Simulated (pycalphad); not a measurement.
CALPHAD calculation (pycalphad, COST 507 light-alloy database (1999)), 1 atm. The database dates from 1999; later assessments differ in places, in temperatures and in the compounds included. Phase fractions are per mole of atoms.

Problem. Give the equilibrium state of Mg-28.5Zn (at.%) at 277 °C.

Solution. MGZN, fraction 0.529, with 52.0 Zn at.%; hcp, fraction 0.471, with 2.1 Zn at.%.

Problem. Give the equilibrium state of Mg-28.5Zn (at.%) at 327 °C.

Solution. 
```
T = 600.00 K, P = 101325 Pa, N = 1 mol of atoms
G = -28678 J/mol, H = 3257 J/mol, S = 53.23 J/(mol K)  (SER reference)
chemical potentials (J/mol): Mg -22798, Zn -43429
phase             fraction      x(Mg)      x(Zn)
MG7ZN3              0.9861     0.7183     0.2817
MGZN                0.0139     0.4800     0.5200
```

Database names, with the compositions (at.%) that they take in these runs: MG7ZN3: Mg 72 Zn 28; MGZN: Zn 52 Mg 48.
